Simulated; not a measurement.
Consider SbAsO3 (layers cut from the bulk crystal).

The cell holds 10 atoms: 2 As, 6 O and 2 Sb. Its edges and angles: a = 5.269 Å, b = 4.362 Å, c = 31.600 Å, α = 90.0°, β = 90.0°, γ = 85.9°. It derives from SbAsO3. Vacuum lies along c.

```xyz
10
Lattice="5.2691 -0.0454 0.0000 0.3485 4.3476 0.0000 0.0000 0.0000 31.6000" Properties=species:S:1:pos:R:3
As    3.9055    0.1249   13.7115
O     4.5604    2.7054   13.7755
O     0.3254    0.4159   14.2959
Sb    1.1384    2.2998   14.4638
O     2.9896    0.3218   15.2517
O     0.5293    2.5183   16.3483
Sb    3.5986    0.1033   17.1362
O     3.1342    2.5670   17.3041
O     1.7516    0.5542   17.8245
As    1.4452    2.3214   17.8885
```

The structure was relaxed with PBEsol-D3(BJ). The runs that relaxed it are not among those shown. Spin-orbit coupling is left out unless a run names it.

Gaps computed with an electronic-structure code without a self-energy: PBEsol 3.87 eV and PBEsol+SOC 3.79 eV.

Q: Estimate the G0W0@PBEsol gap with 2×4×1 mesh, 581 empty bands, screening to 50 eV, PAW set soft_1 files.

About 5.83 eV: on its mesh the run moves the gap from 3.92 eV by +1.96 eV, and the mesh misses the edges by 0.05 eV. Spin-orbit coupling is not in that value; its −0.08 eV at the PBEsol level would bring it to about 5.76 eV. Bands and cutoff are finite, so the gap is not at the basis limit. The miss can reach some tenths of an eV and take either sign; the mesh is an error of its own. Mesh or cutoff lie under what a gap needs, so these runs test behaviour and cost; their gaps are not to be quoted. The mesh in the plane is coarse for a sheet; gap and any exciton binding can still move on denser ones. The many-body steps are scalar-relativistic: spin-orbit coupling is not in them.

Measured cost of this study's runs, whether or not they are used above (SbAsO3, 10 atoms, cutoff 420 eV), all on 4 threads of Arm Neoverse V2, shared host:

| run | level | k-mesh | empty bands | screening cutoff | frequencies | wall time |
| --- | --- | --- | --- | --- | --- | --- |
| SCF and bands | PBEsol | 4×4×1 | – | – | – | 33 s |
| G0W0 | PBEsol | 2×4×1 | 581 | 50 eV | contour deformation | 6.4 min |
| SCF and bands | PBEsol, spin-orbit | 4×4×1 | – | – | – | 2.2 min |

[Paths, hosts, dates, memory and timing lines, banners, echoed tables and standing remarks are left out of the program output.]

[Logs are printed without paths, hosts, clocks, repeated set-up lines and the standing remarks that a program may print on its own settings, such as how far it seeks lower states.]

[Runs of the session that timed out or met a known fault of the program may be left out.]

[Cells called generated may have been cut or substituted from an entry of the Crystallography Open Database or the Materials Project.]

[Hosts, paths, dates, database ids (printed as entryN), source tags and the programs' standing remarks are cut or masked in the printed files.]
